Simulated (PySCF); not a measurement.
Gas-phase reaction: 3 GeH2F2 + 2 H2O = GeO2 + 2 GeHF3 + 4 H2

Energies from PySCF, thermal terms from the rigid-rotor harmonic-oscillator model, ideal gas at 1 bar. † marks an energy on the PBE0/def2-TZVP geometry and frequencies; other levels use their own. 6-31G* has spherical d functions here. All species are closed-shell singlets. B3LYP is the form with VWN-RPA correlation. Ge: all electrons, no relativistic terms. GeH2F2, GeO2, GeHF3: computed as isolated molecules; such fragments, hydroxides, amides, oligomers or adducts are transient or little studied in the gas.

| level | ΔH°(298 K), kJ |
|---|---|
| B3LYP/6-31G* | … |
| BLYP/def2-TZVP† | 209 |
| HF/def2-TZVP† | … |
| PBE/def2-SVP | … |
| PBE0/def2-TZVP | 325 |
| ωB97M-V/def2-TZVP† | 312 |

Question: Complete the blanks.

Answer: 
- B3LYP/6-31G*, ΔH°(298 K), kJ: 232
- HF/def2-TZVP†, ΔH°(298 K), kJ: 407
- PBE/def2-SVP, ΔH°(298 K), kJ: 265
